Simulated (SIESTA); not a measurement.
Convergence test for Mg2Zn (P1, 6 atoms in the cell)

```xyz
6
Lattice="5.8008 -1.5319 0.0000 5.8008 1.5319 0.0000 -1.9158 0.0000 6.7335" Properties=species:S:1:pos:R:3 pbc="T T T"
Mg     7.8221    -0.0031     1.0515
Mg     1.8649    -0.0180     5.6919
Mg    10.8656     0.0499     1.4889
Mg    -1.1709     0.0025     5.2454
Zn     3.2318    -0.0324     3.1944
Zn     6.4438     0.0011     3.5286
```

Method: LDA PW92, numerical atomic orbitals DZP, PseudoDojo LDA standard norm-conserving potentials (rewritten from UPF to PSML) (SIESTA).

The starting cell comes from a database of computed structures (which also holds hypothetical and non-ambient phases and stackings), without a prior relaxation at this level. Its atoms were displaced at random from the sites of space group no. 12. Values carry the incompleteness of an atom-centred basis. In the base run, with a pressure of about -5 GPa the cell is away from its equilibrium volume at this level.

Held fixed: XC.functional = LDA; XC.authors = PW92; potentials = PseudoDojo LDA standard; PAO.BasisSize = DZP; PAO.EnergyShift = 0.01 Ry; MeshCutoff = 400 Ry; OccupationFunction = MP; OccupationMPOrder = 1; ElectronicTemperature = 50 meV; MaxSCFIterations = 150; SCF.Mixer.Method = Broyden; SCF.Mixer.Weight = 0.25; SCF.Mixer.History = 8; SCF.DM.Tolerance = 1.0E-05.

ΔF is the free energy per atom less that of the last row (27 27 12).

```csv
kgrid.MonkhorstPack,ΔF (meV/atom),pressure (GPa),largest force (eV/Å),k-points,iterations
1 1 1,-2076.8,-17.61,0.862,1,16
2 2 1,48.3,-3.87,0.512,4,16
3 3 2,111.2,-4.81,0.289,11,15
4 4 2,14.8,-5.18,0.349,23,14
5 5 3,-10.9,-5.47,0.291,38,15
6 6 3,16.9,-5.10,0.290,60,15
8 8 4,-1.12,-5.28,0.348,150,15
9 9 4,3.0,-5.29,0.316,167,14
11 11 5,-3.4,-5.32,0.328,303,15
12 12 6,-0.01,-5.28,0.308,477,15
15 15 7,-0.24,-5.31,0.310,788,15
18 18 8,-0.74,-5.29,0.310,1381,15
22 22 10,0.06,-5.29,0.318,2546,15
27 27 12,0.00,-5.29,0.310,4388,15
```

Energy within 10 meV/atom of the last row: from kgrid.MonkhorstPack = 8 8 4 on; the one before it is off by 17 meV/atom.
